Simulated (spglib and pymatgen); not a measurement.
Space group Cc (No. 9); a = 12.392 Å, b = 7.954 Å, c = 12.463 Å, α = 90.00°, β = 108.64°, γ = 90.00°

```json
[
 {"atom": "Na", "site": "4a", "symmetry": "1", "x": "0.2192", "y": "0.3126", "z": "0.1571"},
 {"atom": "Na", "site": "4a", "symmetry": "1", "x": "0.0002", "y": "0.0737", "z": "0.4996"},
 {"atom": "In", "site": "4a", "symmetry": "1", "x": "0.0346", "y": "0.5789", "z": "0.3068"},
 {"atom": "In", "site": "4a", "symmetry": "1", "x": "0.3523", "y": "0.0647", "z": "0.5023"},
 {"atom": "Ge", "site": "4a", "symmetry": "1", "x": "0.2897", "y": "0.2220", "z": "0.7515"},
 {"atom": "S", "site": "4a", "symmetry": "1", "x": "0.0157", "y": "0.7223", "z": "0.4762"},
 {"atom": "S", "site": "4a", "symmetry": "1", "x": "0.4145", "y": "0.1923", "z": "0.1210"},
 {"atom": "S", "site": "4a", "symmetry": "1", "x": "0.4796", "y": "0.2274", "z": "0.8009"},
 {"atom": "S", "site": "4a", "symmetry": "1", "x": "0.2138", "y": "0.0016", "z": "0.3075"},
 {"atom": "S", "site": "4a", "symmetry": "1", "x": "0.2450", "y": "0.5468", "z": "0.3332"},
 {"atom": "S", "site": "4a", "symmetry": "1", "x": "0.2183", "y": "0.2502", "z": "0.5638"}
]
```

### Question
Generate every atomic position in the conventional cell.

### Answer
44 atoms, in fractional coordinates:

```tsv
atom	x	y	z
Na	0.2192	0.3126	0.1571
Na	0.2192	0.6874	0.6571
Na	0.7192	0.1874	0.6571
Na	0.7192	0.8126	0.1571
Na	0.0002	0.0737	0.4996
Na	0.0002	0.9263	0.9996
Na	0.5002	0.4263	0.9996
Na	0.5002	0.5737	0.4996
In	0.0346	0.4211	0.8068
In	0.0346	0.5789	0.3068
In	0.5346	0.0789	0.3068
In	0.5346	0.9211	0.8068
In	0.3523	0.0647	0.5023
In	0.3523	0.9353	0.0023
In	0.8523	0.4353	0.0023
In	0.8523	0.5647	0.5023
Ge	0.2897	0.2220	0.7515
Ge	0.2897	0.7780	0.2515
Ge	0.7897	0.2780	0.2515
Ge	0.7897	0.7220	0.7515
S	0.0157	0.2777	0.9762
S	0.0157	0.7223	0.4762
S	0.5157	0.2223	0.4762
S	0.5157	0.7777	0.9762
S	0.4145	0.1923	0.1210
S	0.4145	0.8077	0.6210
S	0.9145	0.3077	0.6210
S	0.9145	0.6923	0.1210
S	0.4796	0.2274	0.8009
S	0.4796	0.7726	0.3009
S	0.9796	0.2726	0.3009
S	0.9796	0.7274	0.8009
S	0.2138	0.0016	0.3075
S	0.2138	0.9984	0.8075
S	0.7138	0.4984	0.8075
S	0.7138	0.5016	0.3075
S	0.2450	0.4532	0.8332
S	0.2450	0.5468	0.3332
S	0.7450	0.0468	0.3332
S	0.7450	0.9532	0.8332
S	0.2183	0.2502	0.5638
S	0.2183	0.7498	0.0638
S	0.7183	0.2498	0.0638
S	0.7183	0.7502	0.5638
```

Coordinates from mp-1190145 of the Materials Project (computed, not measured). Analysis: spglib and pymatgen, 0.01 Å.
